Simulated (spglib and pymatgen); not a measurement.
**LuAl7Au3 structure problem**

LuAl7Au3: trigonal, a = 8.0083 Å, b = 8.0083 Å, c = 20.8787 Å, α = 90.00°, β = 90.00°, γ = 120.00°.

Question: Compute d for (0 -1 1) and (1 3 -2) and their interplanar angle.

Answer: d(0 -1 1) = 6.582 Å, d(1 3 -2) = 1.892 Å, angle between normals 164.4°; both lie in the zone [-1 1 1].

Question: Compute d for (-2 2 3) and (-1 1 2) and their interplanar angle.

Answer: d(-2 2 3) = 3.104 Å, d(-1 1 2) = 5.777 Å, angle between normals 7.1°; both lie in the zone [110].

Question: Compute d for (3 -1 3) and (-1 -1 2) and their interplanar angle.

Answer: d(3 -1 3) = 2.453 Å, d(-1 -1 2) = 3.739 Å, angle between normals 116.5°; both lie in the zone [1 -9 -4].

The structure is the DFT-relaxed one (GGA, GGA+U or r2SCAN) of Materials Project entry mp-16620. (spglib and pymatgen; tolerance 0.01 Å.)
